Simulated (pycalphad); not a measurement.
# Effect of Cu content in Al-Cu

All values are pycalphad results on the COST 507 light-alloy database (1999) (1 atm), not direct measurements. The data set is of 1999 and partly superseded. Phase fractions are per mole of atoms. Diffusion is slow at the low end, where real alloys seldom reach equilibrium.

**Question.** One of these alloys has its liquidus at 865 K, its solidus at 821 K, and holds ALCU_THETA 0.85, FCC_A1 0.15 at 425 K. Which?
(A) Al-48.38Cu (wt.%)
(B) Al-15.29Cu (wt.%)
(C) Al-10.49Cu (wt.%)
(D) Al-19.8Cu (wt.%)
(E) Al-59.03Cu (wt.%)

**Answer.** A, Al-48.38Cu (wt.%). The others: Al-10.49Cu (wt.%), liquidus 905, solidus 821; Al-15.29Cu (wt.%), liquidus 891, solidus 821; Al-19.8Cu (wt.%), liquidus 876, solidus 821; Al-59.03Cu (wt.%), liquidus 949, solidus 869

Database names, with the compositions (at.%) that they take in these runs: ALCU_THETA: Al 67 Cu 32. FCC_A1 is fcc.
